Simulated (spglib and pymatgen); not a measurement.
Space group I4/mcm (No. 140); a = 5.9086 Å, b = 5.9086 Å, c = 8.3663 Å, α = 90.00°, β = 90.00°, γ = 90.00°

| atom | site | symmetry | x | y | z |
|---|---|---|---|---|---|
| K | 4b | -42m | 0.0000 | 0.5000 | 0.2500 |
| Mn | 4c | 4/m.. | 0.0000 | 0.0000 | 0.0000 |
| F | 8h | m.2m | 0.2399 | 0.2601 | 0.0000 |
| F | 4a | 422 | 0.0000 | 0.0000 | 0.2500 |

Q: Do the factor-group analysis of the Γ-point phonons.

A: Point group 4/mmm, 10 atoms in the primitive cell, 30 modes. Γ = A1g + 2A2g + B1g + 2B2g + 3Eg + A1u + 4A2u + B1u + 6Eu. Acoustic: A2u + Eu. IR active: 3A2u + 5Eu. Raman active: A1g + B1g + 2B2g + 3Eg. Silent: 2A2g + A1u + B1u. (Labels as in phonopy's character tables, standard setting.)

Coordinates from mp-1180746 of the Materials Project (computed, not measured). Worked out with spglib and pymatgen to 0.01 Å.
